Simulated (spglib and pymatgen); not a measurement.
Simulated powder pattern, Co Kα, λ = 1.79026 Å (kinematic, ideal powder, no thermal factors, no anomalous dispersion; the 14 strongest lines at most, above 1 %, up to 2θ = 90°):

```
2θ (°)  I/Imax (%)
------  ----------
21.20           59
24.00           22
28.72           47
28.76          100
31.53           37
31.57           28
35.40           57
40.01           26
43.17           33
46.21           29
51.89           27
54.45           23
65.53           20
66.62           20
```

Problem. To which candidate does the pattern belong?
A. DyP3H6O6, C2/m (No. 12), a = 15.2088 Å, b = 5.8167 Å, c = 12.5148 Å, α = γ = 90.00°, β = 122.10°
B. KPH2O4, P-1 (No. 2), a = 7.0697 Å, b = 7.3049 Å, c = 7.3910 Å, α = 88.08°, β = 86.93°, γ = 87.80°
C. TlPH2O4, Pbcn (No. 60), a = 4.5096 Å, b = 14.4363 Å, c = 6.5900 Å, α = β = γ = 90.00°
D. KPH2O4, P2₁/c (No. 14), a = 6.2009 Å, b = 4.5595 Å, c = 14.4859 Å, α = γ = 90.00°, β = 92.03°

Solution. C, TlPH2O4, Pbcn (No. 60), a = 4.5096 Å, b = 14.4363 Å, c = 6.5900 Å, α = β = γ = 90.00°

Other candidates: DyP3H6O6, DFT-relaxed, Materials Project mp-1198016; KPH2O4, DFT-relaxed, Materials Project mp-24263; KPH2O4, DFT-relaxed, Materials Project mp-24262.

Coordinates from mp-643701 of the Materials Project (computed, not measured). Analysis: spglib and pymatgen, 0.01 Å.
